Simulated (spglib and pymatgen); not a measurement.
The cell below is in an arbitrary setting: basis, origin, orientation and order of atoms are not standard.

```yaml
crystal:
  lattice:
    - [2.30716, -1.41772, -1.41917]
    - [-2.33183, -2.29019, -4.79614]
    - [2.02655, 5.27694, 1.31615]
  atoms:
    - { symbol: Ag, position: [0.65658, 0.02429, 0.47824] }
    - { symbol: Ag, position: [0.93776, 0.74311, 0.75942] }
    - { symbol: O, position: [0.66004, 0.52083, 0.98170] }
    - { symbol: O, position: [0.93430, 0.24657, 0.25596] }
    - { symbol: Pd, position: [0.29717, 0.38370, 0.11883] }
```

### Question
Determine the space group and list the independent atoms.

### Answer
Orthorhombic, point group mmm, Pearson symbol oI10; the primitive cell holds 5 atoms. Sites, in one of the equivalent choices of origin:

Space group Immm (No. 71); a = 3.057 Å, b = 4.596 Å, c = 10.211 Å, α = β = γ = 90.00°

```tsv
atom	site	symmetry	x	y	z
Ag	4i	mm2	0.0000	0.0000	0.3594
Pd	2a	mmm	0.0000	0.0000	0.0000
O	4j	mm2	0.5000	0.0000	0.1371
```

The structure is the DFT-relaxed one (GGA, GGA+U or r2SCAN) of Materials Project entry mp-5495. (spglib and pymatgen; tolerance 0.01 Å.)
